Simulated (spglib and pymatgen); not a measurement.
# Ni₃BO₅ in Pbam

Space group Pbam (No. 55); a = 9.0442 Å, b = 12.1550 Å, c = 2.9387 Å, α = 90.00°, β = 90.00°, γ = 90.00°

```
atom  site  symmetry       x       y       z
----  ----  --------  ------  ------  ------
Ni      2d     ..2/m  0.0000  0.5000  0.5000
Ni      4g       ..m  0.2411  0.3862  0.0000
Ni      2a     ..2/m  0.0000  0.0000  0.0000
Ni      4h       ..m  0.0014  0.2200  0.5000
B       4g       ..m  0.2763  0.1391  0.0000
O       4g       ..m  0.3520  0.0412  0.0000
O       4h       ..m  0.1104  0.3566  0.5000
O       4g       ..m  0.3529  0.2370  0.0000
O       4h       ..m  0.3856  0.4204  0.5000
O       4g       ..m  0.1237  0.1407  0.0000
```

### Question
What layers does a cut along (001) meet, and what is the surface unit cell?

### Answer
Surface mesh 9.044 Å × 12.155 Å, angle 90.0°, area 109.93 Å². The stacking repeats (up to a lateral shift) every 2.939 Å. Layers (atoms within 0.1 Å grouped), per mesh:

```tsv
layer	height (Å)	atoms	gap to next (Å)
1	0.00	B4 Ni6 O12	1.47
2	1.47	Ni6 O8	1.47
```

Coordinates from mp-1210020 of the Materials Project (computed, not measured). Analysis: spglib and pymatgen, 0.01 Å.
